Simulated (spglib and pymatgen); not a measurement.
```yaml
crystal:
  lattice:
    - [4.32112, 0.00000, 0.00000]
    - [-2.16056, 3.74220, 0.00000]
    - [0.00000, 0.00000, 7.08280]
  atoms:
    - { symbol: Be, position: [0.33333, 0.66667, 0.49550] }
    - { symbol: Be, position: [0.33333, 0.66667, 0.00140] }
    - { symbol: Be, position: [0.50350, 0.00700, 0.75970] }
    - { symbol: Be, position: [0.99300, 0.49650, 0.75970] }
    - { symbol: Be, position: [0.50350, 0.49650, 0.75970] }
    - { symbol: Be, position: [0.16380, 0.32760, 0.24290] }
    - { symbol: Be, position: [0.67240, 0.83620, 0.24290] }
    - { symbol: Be, position: [0.16380, 0.83620, 0.24290] }
    - { symbol: Nb, position: [0.00000, 0.00000, 0.56330] }
    - { symbol: Cr, position: [0.66667, 0.33333, 0.42270] }
    - { symbol: Cr, position: [0.66667, 0.33333, 0.06700] }
    - { symbol: Cr, position: [0.00000, 0.00000, 0.94200] }
```

Problem. Give the reciprocal lattice vectors (with 2π) and the volume of the Brillouin zone.

Solution. rows in 1/Å:
```
1.4541  0.8395  0.0000
0.0000  1.6790  0.0000
0.0000  0.0000  0.8871
```

Zone volume 2.166 Å⁻³.

Problem. Reduce the Γ-centred 12×12×6 Monkhorst–Pack mesh by symmetry and time reversal: how many points are left?

Solution. 100 of 864.

The structure is the DFT-relaxed one (GGA, GGA+U or r2SCAN) of Materials Project entry mp-1227423. Analysis: spglib and pymatgen, 0.01 Å.
